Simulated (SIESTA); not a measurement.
Input and output of a self-consistent single point for a (001) slab of Zr (cut from a parent of space group no. 194; 2 atoms in the cell) (SIESTA).

Method of the run: GGA PBE, numerical atomic orbitals DZP, PseudoDojo PBE standard norm-conserving potentials (rewritten from UPF to PSML) in SIESTA.

```
CELL_PARAMETERS angstrom
      3.24615     0.00000     0.00000
     -1.62308     2.81125     0.00000
      0.00000     0.00000    16.58780
ATOMIC_POSITIONS crystal
  Zr 0.66667 0.33333 0.42200
  Zr 0.33333 0.66667 0.57800
```

Reference input (self-consistent single point, DFT, GGA PBE, numerical atomic orbitals DZP, PseudoDojo PBE standard norm-conserving potentials (rewritten from UPF to PSML)): XC.functional = GGA; XC.authors = PBE; potentials = PseudoDojo PBE standard; PAO.BasisSize = DZP; PAO.EnergyShift = 0.005 Ry; MeshCutoff = 350 Ry; kgrid.MonkhorstPack = 11 11 1; OccupationFunction = MP; OccupationMPOrder = 0; ElectronicTemperature = 100 meV; MaxSCFIterations = 150; SCF.Mixer.Method = Pulay. This run's input differs from it in these lines:

```diff
@@ -27,4 +27,4 @@
 %block kgrid.MonkhorstPack
-   11   0   0  0.0
-    0  11   0  0.0
+   16   0   0  0.0
+    0  16   0  0.0
     0   0   1  0.0
```

Output, abridged:

```
        iscf     Eharris(eV)        E_KS(eV)     FreeEng(eV)     dDmax    Ef(eV) dHmax(eV)
   scf:    1    -2738.909653    -2750.622892    -2750.654529  1.781916 -4.713960  3.942845
   scf:    2    -2752.352848    -2751.608318    -2751.637019  0.065606 -4.443048  1.942868
   scf:    3    -2752.191976    -2752.028737    -2752.055551  0.054579 -4.229310  1.440861
   scf:    4    -2751.900417    -2752.036540    -2752.066558  0.131911 -4.628539  1.611478
   scf:    5    -2752.178549    -2752.119225    -2752.148318  0.009745 -4.522742  0.819121
   [... 3 lines left out ...]
   scf:    9    -2752.147478    -2752.147118    -2752.174059  0.001002 -4.353660  0.093560
   scf:   10    -2752.147093    -2752.147231    -2752.174440  0.001317 -4.366607  0.008028
   scf:   11    -2752.147155    -2752.147195    -2752.174445  0.000215 -4.367111  0.001755
   scf:   12    -2752.147205    -2752.147200    -2752.174445  0.000055 -4.366821  0.000093
SCF Convergence by DM+H criterion
max |DM_out - DM_in|         :     0.0000552192
max |H_out - H_in|      (eV) :     0.0000928081
SCF cycle converged after 12 iterations

Using DM_out to compute the final energy and forces

siesta: E_KS(eV) =            -2752.1472

siesta: E_KS - E_eggbox =     -2752.1472

siesta: Atomic forces (eV/Ang):
     1   -0.000001    0.000001    0.850274
     2    0.000001   -0.000001   -0.850274
   Tot    0.000000    0.000000    0.000000
   Max    0.850274
   Res    0.490906    sqrt( Sum f_i^2 / 3N )
   Max    0.850274    constrained

Stress tensor Voigt[x,y,z,yz,xz,xy] (kbar):       25.35       25.35       23.28        0.00       -0.00        0.00
(Free)E + p*V (eV/cell)    -2754.5042
Target enthalpy (eV/cell)    -2752.1744

siesta: Program's energy decomposition (eV):
siesta: FreeEng =     -2752.174445

   [... lines left out ...]

siesta: Cell volume =        151.375829 Ang**3

siesta: Pressure (static):
siesta:                Solid            Molecule  Units
siesta:          -0.00016763         -0.00011486  Ry/Bohr**3
siesta:          -0.01539076         -0.01054556  eV/Ang**3
siesta:         -24.65871135        -16.89584765  kBar

siesta: Electric dipole (a.u.)  =   -0.000000   -0.000000   -0.000000
siesta: Electric dipole (Debye) =   -0.000000   -0.000000   -0.000001
```

The run converged in 12 iterations. Against the reference run the free energy falls by 7.3 meV/atom and the largest force hardly changes (0.847 to 0.850 eV/Å).

The starting cell has typed, rounded lattice constants, without a prior relaxation at this level. The slab is cut from that crystal, and its faces are unrelaxed. Its lattice was rescaled by up to half a per cent. Values carry the incompleteness of an atom-centred basis.
